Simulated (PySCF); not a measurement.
Gas-phase reaction: WF6 + NH3 ⇌ WF4NH + H2 + F2

Computed with PySCF and rigid-rotor harmonic-oscillator thermochemistry at 1 bar. † marks an energy on the PBE0/def2-TZVP geometry and frequencies; other levels use their own. MP2 freezes the core. All species are closed-shell singlets. W: scalar-relativistic def2 core potential, no spin-orbit coupling. WF4NH: computed as isolated molecules; such fragments, hydroxides, amides, oligomers or adducts are transient or little studied in the gas. MP2 isn't extrapolated to the basis-set limit.

PBE/def2-SVP gives ΔH°(298 K) = 647 kJ.

Q: What do ωB97M-V/def2-TZVP†, MP2/def2-TZVPP†, PBE0/def2-TZVP give?

A: ωB97M-V/def2-TZVP†: 662 kJ; MP2/def2-TZVPP†: 642 kJ; PBE0/def2-TZVP: 658 kJ. For scale, ΔH°(298 K) is 647 kJ at this level, 662 kJ at ωB97M-V/def2-TZVP†, and runs from 619 to 862 kJ over the 17 levels computed († marks an energy on the PBE0/def2-TZVP geometry).
